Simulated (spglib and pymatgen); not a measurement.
A powder of Rb₂LiMoCl₆ is cubic.

Simulated powder pattern, Mo Kα, λ = 0.71073 Å (kinematic, ideal powder, no thermal factors, no anomalous dispersion; the 18 strongest lines at most, above 1 %, up to 2θ = 45°):

```
2θ (°)  I/Imax (%)
------  ----------
6.94            45
11.34           83
13.31           22
13.90           68
16.06          100
19.71           41
20.92           12
22.79           71
23.85           11
25.53           21
26.80           27
28.01           25
30.31           24
32.46           12
34.48           12
36.41           32
40.03           24
41.74           13
```

Problem. What lattice and cell parameters give these lines?

Solution. Centring F, a = 10.1729 Å, b = 10.1729 Å, c = 10.1729 Å, α = 90.00°, β = 90.00°, γ = 90.00°. Lines: 6.94° (111), 11.34° (220), 13.31° (311), 13.90° (222), 16.06° (400), 19.71° (422), 20.92° (511)+(333), 22.79° (440), 23.85° (531), 25.53° (620), 26.80° (622), 28.01° (444), 30.31° (642), 32.46° (800), 34.48° (822)+(660), 36.41° (840), 40.03° (844), 41.74° (862)+(10 2 0). The structure behind the pattern has space group Fm-3m (No. 225); the lines alone need not fix it.

The structure is the DFT-relaxed one (GGA, GGA+U or r2SCAN) of Materials Project entry mp-1110668. (spglib and pymatgen; tolerance 0.01 Å.)
